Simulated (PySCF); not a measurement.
Gas-phase reaction: 5 C₂H₅OH → C₂H₂ (acetylene) + 5 CH₃OH + C₃H₈

Computed with PySCF and rigid-rotor harmonic-oscillator thermochemistry at 1 bar. The comparison is the NASA 1993 polynomial table, which mixes measured and estimated data. † marks an energy on the PBE0/def2-TZVP geometry and frequencies. All species are closed-shell singlets.

Levels: a) BLYP/def2-TZVP†; b) ωB97M-V/def2-TZVP†; c) LDA/def2-TZVP†.

**Question.** Order the levels by the distance of their ΔH°(298 K) from the table for this reaction, closest first.

**Answer.** b (+14 kJ), a (-49 kJ), c (+111 kJ)

The table gives 294 kJ. The order holds for this reaction alone, and for the 1993 entries, some of which have been revised since.
